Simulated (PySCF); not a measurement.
Gas-phase reaction: C3H8 + 4 C3H3 (propargyl) ⇌ 5 C3H4 (cyclic)

Energies from PySCF, thermal terms from the rigid-rotor harmonic-oscillator model, ideal gas at 1 bar. 'Table' is the NASA 1993 thermochemical table (part measured, part estimated). † marks an energy on the PBE0/def2-TZVP geometry and frequencies; other levels use their own. MP2 and CCSD(T) freeze the core. 6-31G* has spherical d functions here. Open shells (unrestricted): C3H3 (propargyl) (multiplicity 2); the rest are closed-shell singlets. MP2 isn't extrapolated to the basis-set limit; its ΔH°(298 K) is -70.1 kJ in def2-SVP and -51.1 kJ in def2-TZVPP. CCSD(T) isn't extrapolated to the basis-set limit; its ΔH°(298 K) is 94.1 kJ in def2-SVP and 122.5 kJ in def2-TZVPP. The harmonic model lacks anharmonicity and excited electronic states, which grow with temperature; levels with a mode under 35 cm⁻¹ are left out. Internal rotation in C3H8 is treated as a harmonic vibration of one conformer, which makes the entropy rough. The table's entry may be an old estimate for C3H3 (propargyl), C3H4 (cyclic) (not checked at source). Warning, large T1 diagnostic: C3H3 (propargyl) (CCSD(T)/def2-TZVPP†). Warning, spin contamination: C3H3 (propargyl) (CCSD(T)/def2-TZVPP†, HF/6-31G*, MP2/def2-SVP†).

```json
[
 {"level": "table", "ΔH°(298 K), kJ": "106.2", "minus table": "-", "ΔG°(2000 K), kJ": "275.2"},
 {"level": "BLYP/def2-TZVP†", "ΔH°(298 K), kJ": "217.8", "minus table": "111.6", "ΔG°(2000 K), kJ": "422.8"},
 {"level": "CCSD(T)/def2-TZVPP†", "ΔH°(298 K), kJ": "122.5", "minus table": "16.3", "ΔG°(2000 K), kJ": "327.5"},
 {"level": "HF/6-31G*", "ΔH°(298 K), kJ": "440.5", "minus table": "334.3", "ΔG°(2000 K), kJ": "687.0"},
 {"level": "MP2/def2-SVP†", "ΔH°(298 K), kJ": "-70.1", "minus table": "-176.3", "ΔG°(2000 K), kJ": "134.9"},
 {"level": "PBE/def2-SVP", "ΔH°(298 K), kJ": "60.1", "minus table": "-46.1", "ΔG°(2000 K), kJ": "262.0"},
 {"level": "PBE0/def2-QZVP†", "ΔH°(298 K), kJ": "106.9", "minus table": "0.7", "ΔG°(2000 K), kJ": "311.9"},
 {"level": "PBE0/def2-SVP†", "ΔH°(298 K), kJ": "66.8", "minus table": "-39.4", "ΔG°(2000 K), kJ": "271.8"},
 {"level": "PBE0/def2-TZVP", "ΔH°(298 K), kJ": "106.8", "minus table": "0.6", "ΔG°(2000 K), kJ": "311.8"},
 {"level": "LDA/def2-TZVP†", "ΔH°(298 K), kJ": "7.7", "minus table": "-98.5", "ΔG°(2000 K), kJ": "212.6"}
]
```
